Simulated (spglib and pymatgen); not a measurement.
A powder of Cr$_{6}$Si$_{7}$Ni$_{16}$ is cubic.

Simulated powder pattern, Fe Kα, λ = 1.93735 Å (kinematic, ideal powder, no thermal factors, no anomalous dispersion; the 18 strongest lines at most, above 1 %, up to 2θ = 90°):

| 2θ (°) | I/Imax (%) |
|---|---|
| 17.46 | 3.8 |
| 20.19 | 7.8 |
| 28.71 | 2.1 |
| 35.35 | 2.3 |
| 41.04 | 19 |
| 46.15 | 3.3 |
| 50.85 | 19 |
| 54.18 | 100 |
| 59.44 | 89 |
| 62.46 | 32 |
| 63.45 | 18 |
| 67.33 | 5.0 |
| 70.16 | 9.5 |
| 71.09 | 7.0 |
| 74.78 | 4.4 |
| 81.97 | 2.1 |
| 84.63 | 6.3 |
| 89.04 | 5.1 |

### Question
Index the lines and give the lattice centring and cell parameters.

### Answer
With 1/d² = (h² + k² + l²)/a², the values of sin²θ stand in the ratios 3 : 4 : 8 : 12 : 16 : 20 : 24 : 27 : 32 : 35 : 36 : 40 : 43 : 44 : 48 : 56 : 59 : 64. Centring F, a = b = c = 11.0525 Å, α = β = γ = 90.00°. Lines: 17.46° (111), 20.19° (200), 28.71° (220), 35.35° (222), 41.04° (400), 46.15° (420), 50.85° (422), 54.18° (511)+(333), 59.44° (440), 62.46° (531), 63.45° (600)+(442), 67.33° (620), 70.16° (533), 71.09° (622), 74.78° (444), 81.97° (642), 84.63° (731)+(553), 89.04° (800). The structure behind the pattern has space group Fm-3m (No. 225); the lines alone need not fix it.

Coordinates from mp-541940 of the Materials Project (computed, not measured). By spglib and pymatgen, symprec 0.01 Å.
